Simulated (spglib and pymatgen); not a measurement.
CsNO3 structure problem

The cell below is in an arbitrary setting: basis, origin, orientation and order of atoms are not standard.

```yaml
crystal:
  lattice:
    - [-2.58162, 7.06635, 0.09589]
    - [-4.15927, 2.92897, -6.54311]
    - [-0.59637, -4.61859, 3.01999]
  atoms:
    - { symbol: Cs, position: [0.76080, 0.13805, 0.25652] }
    - { symbol: Cs, position: [0.56420, 0.63805, 0.05992] }
    - { symbol: N, position: [0.15654, 0.63805, 0.15226] }
    - { symbol: N, position: [0.16846, 0.13805, 0.16418] }
    - { symbol: O, position: [0.41719, 0.13805, 0.41291] }
    - { symbol: O, position: [0.04418, 0.96056, 0.86241] }
    - { symbol: O, position: [0.28082, 0.46056, 0.09905] }
    - { symbol: O, position: [0.04418, 0.31554, 0.21739] }
    - { symbol: O, position: [0.28082, 0.81554, 0.45403] }
    - { symbol: O, position: [0.90781, 0.63805, 0.90353] }
```

**Question.** Determine the space group and list the independent atoms.

**Answer.** Orthorhombic, point group mmm, Pearson symbol oP10; the primitive cell holds 10 atoms. Sites, in one of the equivalent choices of origin:

Space group Pmmn, origin choice 1 (No. 59); a = 5.550 Å, b = 6.155 Å, c = 5.079 Å, α = 90.00°, β = 90.00°, γ = 90.00°

| atom | site | symmetry | x | y | z |
|---|---|---|---|---|---|
| Cs | 2b | mm2 | 0.0000 | 0.5000 | 0.4017 |
| N | 2a | mm2 | 0.0000 | 0.0000 | 0.0060 |
| O | 4e | m.. | 0.5000 | 0.3225 | 0.1183 |
| O | 2a | mm2 | 0.0000 | 0.0000 | 0.2547 |

Coordinates from mp-22628 of the Materials Project (computed, not measured). (spglib and pymatgen; tolerance 0.01 Å.)
